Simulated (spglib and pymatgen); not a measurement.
**TmTlTe2 structure problem**

Space group R-3m, hexagonal axes (No. 166); a = b = 4.406 Å, c = 24.377 Å, α = β = 90.00°, γ = 120.00°

```csv
atom,site,symmetry,x,y,z
Tm,3b,-3m,0.0000,0.0000,0.5000
Tl,3a,-3m,0.0000,0.0000,0.0000
Te,6c,3m,0.0000,0.0000,0.2366
```

Task: List the strongest reflections for neutron radiation (λ = 1.5401 Å).

Result: Simulated powder pattern, neutron, λ = 1.5401 Å (kinematic, ideal powder, no thermal factors, coherent scattering alone; the 30 strongest lines at most, above 1 %, up to 2θ = 90°):

```tsv
2θ (°)	d (Å)	I/Imax (%)	hkl
24.42	3.641	3.4	(0 1 -1 2)
27.55	3.234	100	(1 0 -1 4)
29.70	3.005	5.0	(0 1 -1 5)
37.74	2.381	48	(0 1 -1 8)
40.92	2.203	50	(1 1 -2 0)
44.03	2.054	3.9	(1 0 -1 10)
44.55	2.031	9.3	(0 0 0 12)
46.86	1.937	3.4	(1 1 -2 6)
50.04	1.821	34	(0 2 -2 4)
53.56	1.709	7.9	(1 1 -2 9)
54.46	1.683	6.0	(1 0 -1 13)
56.88	1.617	24	(2 0 -2 8)
58.17	1.584	4.8	(0 1 -1 14)
62.08	1.493	33	(1 1 -2 12)
65.94	1.415	10	(1 0 -1 16)
66.56	1.403	44	(2 1 -3 4)
70.01	1.342	5.0	(0 1 -1 17)
70.31	1.337	4.1	(0 2 -2 13)
72.15	1.308	4.8	(1 1 -2 15)
72.42	1.304	34	(1 2 -3 8)
73.56	1.286	3.5	(2 0 -2 14)
74.52	1.272	20	(3 0 -3 0)
80.60	1.191	8.1	(0 2 -2 16)
83.09	1.161	4.9	(0 1 -1 20)
83.74	1.154	11	(1 1 -2 18)
83.96	1.151	4.3	(3 0 -3 9)+(0 3 -3 9)
84.41	1.146	4.0	(2 0 -2 17)
84.69	1.143	6.6	(2 1 -3 13)
87.79	1.111	5.8	(1 2 -3 14)
88.71	1.101	17	(2 2 -4 0)
```

The structure is the DFT-relaxed one (GGA, GGA+U or r2SCAN) of Materials Project entry mp-1008561. Analysis: spglib and pymatgen, 0.01 Å.
